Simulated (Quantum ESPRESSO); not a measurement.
Field gradients of Y₂CdSe₄ from a PBE PAW density (pw.x of a modified build of Quantum ESPRESSO, JTH datasets) with the all-electron reconstruction of Petrilli and co-workers. The input of pw.x:

```
&CONTROL
  calculation = 'scf'
  prefix = 'x'
  pseudo_dir = './pseudo'
  outdir = './out'
  tprnfor = .true.
/
&SYSTEM
  ibrav = 0
  nat = 14
  ntyp = 3
  ecutwfc = 40
  ecutrho = 160
  occupations = 'fixed'
  nbnd = 62
/
&ELECTRONS
  conv_thr = 1e-11
/
ATOMIC_SPECIES
Y 88.906 Y.GGA_PBE-JTH.UPF
Cd 112.414 Cd.GGA_PBE-JTH.UPF
Se 78.971 Se.GGA_PBE-JTH.UPF
CELL_PARAMETERS angstrom
    0.000000000000     5.868300000000     5.868300000000
    5.868300000000     0.000000000000     5.868300000000
    5.868300000000     5.868300000000     0.000000000000
ATOMIC_POSITIONS crystal
Y      0.625000000000     0.125000000000     0.125000000000
Y      0.125000000000     0.125000000000     0.625000000000
Y      0.125000000000     0.625000000000     0.125000000000
Y      0.125000000000     0.125000000000     0.125000000000
Cd     0.750000000000     0.750000000000     0.750000000000
Cd     0.500000000000     0.500000000000     0.500000000000
Se     0.355410000000     0.881530000000     0.881530000000
Se     0.368470000000     0.368470000000     0.894590000000
Se     0.881530000000     0.355410000000     0.881530000000
Se     0.368470000000     0.368470000000     0.368470000000
Se     0.881530000000     0.881530000000     0.881530000000
Se     0.368470000000     0.894590000000     0.368470000000
Se     0.881530000000     0.881530000000     0.355410000000
Se     0.894590000000     0.368470000000     0.368470000000
K_POINTS automatic
4 4 4 0 0 0
```
The geometry is a computed Materials Project entry, not a measured one. It is Y2CdSe4 in Fd-3m; whether this form has been observed was not checked. Stability against distortions was not tested. The run has no spin polarisation.

Vzz is the sum of three terms, each taken along its main axis: the smooth valence density, the ions (nucleus and frozen core) with the augmentation charges of all other spheres, and the all-electron minus smooth density in the atom's own sphere. The split hangs on the datasets.  Cores are frozen. Y, Se had no test against all-electron runs.

```csv
site,smooth valence density,ions and other spheres,own sphere,Vzz (a.u.)
"Y (atoms 1, 2, 3, 4)",-0.114,0.116,___,___
"Se (atoms 7, 8, 9, 10, 11, 12, …)",-0.045,0.080,___,___
```

Q: What belongs in the gaps?

A: 
- Y (atoms 1, 2, 3, 4), own sphere: 0.030
- Y (atoms 1, 2, 3, 4), Vzz (a.u.): 0.033
- Se (atoms 7, 8, 9, 10, 11, 12, …), own sphere: 1.379
- Se (atoms 7, 8, 9, 10, 11, 12, …), Vzz (a.u.): 1.414
